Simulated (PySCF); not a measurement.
Method: PBE-D3(BJ)/def2-TZVP (PySCF). Isolated molecules, 0 K electronic values unless said otherwise. One relaxed conformer stands for a flexible species; it need not be the lowest. Excitations are Tamm–Dancoff values on a coarser integration grid. The basis has no diffuse functions, so Rydberg states are missing or too high.

Reference species (SMILES): `B=CC=O` (neutral, multiplicity 1).

```yaml
LUMO: -3.42 eV
S1 oscillator strength: 0.014
T1 excitation (TDA): 2.22 eV
```

Changed species: `OB=C=C`.

Question: Predict the effect on the LUMO, S1 oscillator strength and T1 excitation (TDA).

Answer: the LUMO rises by 0.80 eV, to -2.62 eV; the S1 oscillator strength falls by 0.014, to 0.000; the T1 excitation (TDA) decreases by 0.46 eV, to 1.76 eV.
